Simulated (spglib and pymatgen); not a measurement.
Total pair distribution g(r) of the ideal crystal, all pairs weighted alike, broadened by a Gaussian of σ = 0.08 Å:

(r (Å), g(r)): (2.1, 0.00); (2.2, 0.02); (2.3, 0.44); (2.4, 2.26); (2.5, 3.31); (2.6, 2.06); (2.7, 0.45); (2.8, 0.03); (2.9, 0.22); (3.0, 1.05); (3.1, 1.34); (3.2, 2.39); (3.3, 4.11); (3.4, 1.97); (3.5, 0.28); (3.6, 0.21); (3.7, 0.26); (3.8, 0.44); (3.9, 0.49); (4.0, 0.29); (4.1, 0.63); (4.2, 1.46); (4.3, 2.20); (4.4, 1.59); (4.5, 0.44); (4.6, 0.04); (4.7, 0.01); (4.8, 0.19); (4.9, 1.40); (5.0, 2.45); (5.1, 1.08); (5.2, 0.14); (5.3, 0.37); (5.4, 1.41); (5.5, 1.30); (5.6, 0.78); (5.7, 0.88); (5.8, 1.21); (5.9, 1.40); (6.0, 1.59)

Problem. Pick the candidate that matches the pair distribution.
A. LaB2Ir3, P6/mmm (No. 191), a = b = 5.6298 Å, c = 3.0395 Å, α = β = 90.00°, γ = 120.00°
B. LaGe2Ir3, P6/mmm (No. 191), a = b = 5.6942 Å, c = 3.8558 Å, α = β = 90.00°, γ = 120.00°
C. La(AsIr)2, P4/nmm, origin choice 1 (No. 129), a = b = 4.3204 Å, c = 10.0234 Å, α = β = γ = 90.00°
D. LaAsS, Pnma (No. 62), a = 17.7883 Å, b = 3.9773 Å, c = 4.0749 Å, α = β = γ = 90.00°

Solution. C, La(AsIr)2, P4/nmm, origin choice 1 (No. 129), a = b = 4.3204 Å, c = 10.0234 Å, α = β = γ = 90.00°

Other candidates: LaGe2Ir3, DFT-relaxed, Materials Project mp-1018746; LaB2Ir3, DFT-relaxed, Materials Project mp-10112; LaAsS, DFT-relaxed, Materials Project mp-1103471.

Structure: Materials Project mp-1078889, relaxed with DFT. Analysis: spglib and pymatgen, 0.01 Å.
